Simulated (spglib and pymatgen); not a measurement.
## YZnSi structure problem

```cif
data_SiYZn
_chemical_formula_sum 'Y1 Zn1 Si1'
_space_group_name_H-M_alt 'P-6m2'
_space_group_IT_number 187
_space_group_name_Hall 'P -6 2'
_cell_length_a 4.08180
_cell_length_b 4.08180
_cell_length_c 4.07151
_cell_angle_alpha 90.000
_cell_angle_beta 90.000
_cell_angle_gamma 120.000
loop_
_atom_site_label
_atom_site_type_symbol
_atom_site_symmetry_multiplicity
_atom_site_Wyckoff_symbol
_atom_site_fract_x
_atom_site_fract_y
_atom_site_fract_z
_atom_site_occupancy
Y1 Y 1 a 0.00000 0.00000 0.00000 1
Zn1 Zn 1 d 0.33333 0.66667 0.50000 1
Si1 Si 1 f 0.66667 0.33333 0.50000 1
```

Task: Which lines does a powder of this crystal give with Cu Kα radiation (λ = 1.54184 Å)?

Result: Simulated powder pattern, Cu Kα, λ = 1.54184 Å (kinematic, ideal powder, no thermal factors, no anomalous dispersion; the 30 strongest lines at most, above 1 %, up to 2θ = 90°):

```json
[
 {"2θ (°)": "25.19", "I/Imax (%)": "14", "hkl": "(1 0 -1 0)"},
 {"2θ (°)": "33.57", "I/Imax (%)": "100", "hkl": "(1 0 -1 1)"},
 {"2θ (°)": "44.39", "I/Imax (%)": "39", "hkl": "(1 1 -2 0)"},
 {"2θ (°)": "44.51", "I/Imax (%)": "13", "hkl": "(0002)"},
 {"2θ (°)": "51.72", "I/Imax (%)": "2.1", "hkl": "(2 0 -2 0)"},
 {"2θ (°)": "51.83", "I/Imax (%)": "4.1", "hkl": "(1 0 -1 2)"},
 {"2θ (°)": "56.78", "I/Imax (%)": "21", "hkl": "(2 0 -2 1)"},
 {"2θ (°)": "64.67", "I/Imax (%)": "24", "hkl": "(1 1 -2 2)"},
 {"2θ (°)": "70.48", "I/Imax (%)": "1.6", "hkl": "(2 1 -3 0)"},
 {"2θ (°)": "70.57", "I/Imax (%)": "1.6", "hkl": "(2 0 -2 2)"},
 {"2θ (°)": "74.79", "I/Imax (%)": "18", "hkl": "(2 1 -3 1)"},
 {"2θ (°)": "74.96", "I/Imax (%)": "9.2", "hkl": "(1 0 -1 3)"},
 {"2θ (°)": "81.73", "I/Imax (%)": "6.2", "hkl": "(3 0 -3 0)"},
 {"2θ (°)": "87.29", "I/Imax (%)": "1.9", "hkl": "(2 1 -3 2)"}
]
```

The structure is the DFT-relaxed one (GGA, GGA+U or r2SCAN) of Materials Project entry mp-1215676. Worked out with spglib and pymatgen to 0.01 Å.
